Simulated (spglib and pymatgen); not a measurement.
Space group P4₂/mbc (No. 135); a = b = 8.8020 Å, c = 6.3584 Å, α = β = γ = 90.00°

| atom | site | symmetry | x | y | z |
|---|---|---|---|---|---|
| Sn | 4d | 2.22 | 0.0000 | 0.5000 | 0.2500 |
| Pb | 8h | m.. | 0.1425 | 0.1610 | 0.0000 |
| O | 8h | m.. | 0.4039 | 0.1239 | 0.0000 |
| O | 8g | ..2 | 0.1653 | 0.3347 | 0.2500 |

Question: List all atoms of the conventional cell.

Answer: 28 atoms, in fractional coordinates:

| atom | x | y | z |
|---|---|---|---|
| Sn | 0.0000 | 0.5000 | 0.2500 |
| Sn | 0.0000 | 0.5000 | 0.7500 |
| Sn | 0.5000 | 0.0000 | 0.2500 |
| Sn | 0.5000 | 0.0000 | 0.7500 |
| Pb | 0.1425 | 0.1610 | 0.0000 |
| Pb | 0.1610 | 0.8575 | 0.5000 |
| Pb | 0.3390 | 0.3575 | 0.5000 |
| Pb | 0.3575 | 0.6610 | 0.0000 |
| Pb | 0.6425 | 0.3390 | 0.0000 |
| Pb | 0.6610 | 0.6425 | 0.5000 |
| Pb | 0.8390 | 0.1425 | 0.5000 |
| Pb | 0.8575 | 0.8390 | 0.0000 |
| O | 0.0961 | 0.6239 | 0.0000 |
| O | 0.1239 | 0.5961 | 0.5000 |
| O | 0.3761 | 0.0961 | 0.5000 |
| O | 0.4039 | 0.1239 | 0.0000 |
| O | 0.5961 | 0.8761 | 0.0000 |
| O | 0.6239 | 0.9039 | 0.5000 |
| O | 0.8761 | 0.4039 | 0.5000 |
| O | 0.9039 | 0.3761 | 0.0000 |
| O | 0.1653 | 0.3347 | 0.2500 |
| O | 0.1653 | 0.3347 | 0.7500 |
| O | 0.3347 | 0.8347 | 0.2500 |
| O | 0.3347 | 0.8347 | 0.7500 |
| O | 0.6653 | 0.1653 | 0.2500 |
| O | 0.6653 | 0.1653 | 0.7500 |
| O | 0.8347 | 0.6653 | 0.2500 |
| O | 0.8347 | 0.6653 | 0.7500 |

Structure: Materials Project mp-22467, relaxed with DFT. Worked out with spglib and pymatgen to 0.01 Å.
